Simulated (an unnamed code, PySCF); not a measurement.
Reaction (SMILES): [SiH2]=[SiH2] -> [SiH2]=[SiH2] as triplet, charge 0
Structures are relaxed separately at B3LYP-D3(BJ)/def2-TZVP in the unnamed code. Unstable Hartree-Fock reference: [SiH2]=[SiH2]. A spin state is the lowest found, not a proven ground state.

Wanted: adiabatic triplet-singlet gap (0 K, with B3LYP-D3(BJ) harmonic zero-point energies from PySCF), in kJ/mol. Valence correlation only, unless marked. UHF or UKS for open shells. Spin-orbit coupling is left out. No relativistic terms. CBS marks a two-point X^-3 extrapolation of the correlation energy; Hartree-Fock from the larger set. [CCSD(T)-MP2]/basis is that difference in the basis named.

| level | program | adiabatic triplet-singlet gap (kJ/mol) |
|---|---|---|
| B2GP-PLYP-D4/def2-TZVPD | unnamed code + dftd4 | 87.8 |
| B2PLYP/def2-TZVPD | unnamed code | 90.7 |
| RPA@PBE/cc-pV(Q+d)Z | unnamed code | 95.2 |
| CCSD/6-31G* | unnamed code | 81.1 |
| CCSD/cc-pV(D+d)Z | unnamed code | 80.2 |
| CCSD(T)/cc-pVDZ | PySCF | 90.2 |
| RI-MP2/CBS(aug-cc-pV(T+d)Z,aug-cc-pV(Q+d)Z)+[CCSD(T)-MP2]/aug-cc-pV(T+d)Z | unnamed code | 103.0 |
